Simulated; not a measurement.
Ge (diamond structure): (100) film, 11 layers, 2x1 monohydride, cell Ge44H8. By the program with PBE the gap is 0.67 eV, the top filled level lies 4.68 eV and the lowest empty one 4.01 eV under the vacuum level. No spin-orbit coupling.

### Question
What changes when each H of the ending is replaced by F and the atoms relax?

### Answer
F: gap 0.62 eV, levels 7.00 and 6.38 eV under vacuum.
